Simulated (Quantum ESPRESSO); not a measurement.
Cs2TlAsI6, space group Fm-3m (No. 225):

```
CELL_PARAMETERS angstrom
      0.00000     6.20896     6.20896
      6.20896     0.00000     6.20896
      6.20896     6.20896     0.00000
ATOMIC_POSITIONS crystal
  Cs 0.75000 0.75000 0.75000
  Cs 0.25000 0.25000 0.25000
  Tl 0.50000 0.50000 0.50000
  As 0.00000 0.00000 0.00000
  I  0.76728 0.23272 0.23272
  I  0.23272 0.76728 0.76728
  I  0.23272 0.76728 0.23272
  I  0.76728 0.23272 0.76728
  I  0.23272 0.23272 0.76728
  I  0.76728 0.76728 0.23272
```
The cell comes from the Materials Project (a computed structure). It is Cs2TlAsI6 in Fm-3m; whether this form has been observed was not checked. Stability against distortions was not tested.

| site | Wyckoff letter | site symmetry |
|---|---|---|
| Cs | c | -43m |
| Tl | b | m-3m |
| As | a | m-3m |
| I | e | 4mm |

Cores are frozen. I had no test against all-electron runs. Spin–orbit coupling is left out, a limit on I.

Problem. Where does symmetry force the field gradient to vanish or to be axial, and what does the PAW reconstruction of the field gradient on a scalar-relativistic PBE ground state (a modified build of Quantum ESPRESSO, JTH datasets) give?

Solution. 
```csv
site,by symmetry,Vzz (a.u.),η_Q
Cs,vanishes (cubic site),0,–
Tl,vanishes (cubic site),0,–
As,vanishes (cubic site),0,–
I,"axial, η = 0 (an axis of order 3 or more)",5.427,0.00
```
